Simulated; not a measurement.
The program is run on a (100) slab of TcIr (parent structure as set up here; 8 atoms in the cell), and the run fails. The aim is a self-consistent single point with DFT, PBE, plane waves, default PAW files.

Cell that was meant: a = 2.7770 Å, b = 4.2830 Å, c = 22.3587 Å, α = 90.00°, β = 90.00°, γ = 90.00°.

Part of the input:

Input for the program:
```yaml
kpoints:
  mp_grid:
    grid: [9, 6, 1]
    shift: [1, 1, 0]
hamiltonian:
  xc: pbe
  pseudopotentials:
```

Output, abridged:

```
Error: invalid value for `kpoints.mp_grid.shift`: each number counts steps of the mesh from Γ, half a step is 0.5 and a whole step moves no point: type 0.5 for a flag of 1, and leave whole steps out of any other number: each must be finite and in (-1, 1); got [1, 1, 0]
```

From the messages shown, name the fault and mend the input.

The fault is a mesh shift typed as a flag of 1. The shift is counted in steps of the mesh here, so half a step is 0.5; the flag 1 belongs to another code's convention. To fix it, type 0.5 for half a step, or no shift. The program stopped before any SCF iteration.

The sound input it was made from differs as follows (other fixes are possible):
```diff
-    shift: [1, 1, 0]
```

With that input, the run converged in 10 iterations: free energy E − TS (on the zero of these files) -69328.8711 eV; Fermi level (on the code's own zero) 7.44 eV; pressure averaged over the cell with its vacuum 15.54 GPa; largest force (vector length) 1.621 eV/Å (DFT, PBE, plane waves, default PAW files).

On the sound input: the starting cell was generated: these elements placed on a structure prototype, without a prior relaxation; it need not be a known phase or ordering of this composition. The slab is cut from that crystal, and its faces are unrelaxed. Its lattice was rescaled in the plane by a random factor within 2.5 % of one. Spin polarisation is off. Forces in this geometry exceed 1 eV/Å.
